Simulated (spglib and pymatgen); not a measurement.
```cif
data_Rb8S16W4
_chemical_formula_sum 'Rb8 W4 S16'
_space_group_name_H-M_alt 'Pnma'
_space_group_IT_number 62
_space_group_name_Hall '-P 2ac 2n'
_cell_length_a 9.77581
_cell_length_b 7.09106
_cell_length_c 12.58856
_cell_angle_alpha 90.000
_cell_angle_beta 90.000
_cell_angle_gamma 90.000
loop_
_atom_site_label
_atom_site_type_symbol
_atom_site_symmetry_multiplicity
_atom_site_Wyckoff_symbol
_atom_site_fract_x
_atom_site_fract_y
_atom_site_fract_z
_atom_site_occupancy
Rb1 Rb 4 c 0.15591 0.25000 0.89288 1
Rb2 Rb 4 c 0.45986 0.25000 0.16852 1
W1 W 4 c 0.24622 0.25000 0.57173 1
S1 S 4 c 0.02506 0.25000 0.60547 1
S2 S 8 d 0.15872 0.00015 0.14169 1
S3 S 4 c 0.28450 0.25000 0.39990 1
```

Do the factor-group analysis of the Γ-point phonons.

Point group mmm, 28 atoms in the primitive cell, 84 modes. Γ = 13Ag + 8B1g + 13B2g + 8B3g + 8Au + 13B1u + 8B2u + 13B3u. Acoustic: B1u + B2u + B3u. IR active: 12B1u + 7B2u + 12B3u. Raman active: 13Ag + 8B1g + 13B2g + 8B3g. Silent: 8Au. (Labels as in phonopy's character tables, standard setting.)

Coordinates from mp-17048 of the Materials Project (computed, not measured). Analysis: spglib and pymatgen, 0.01 Å.
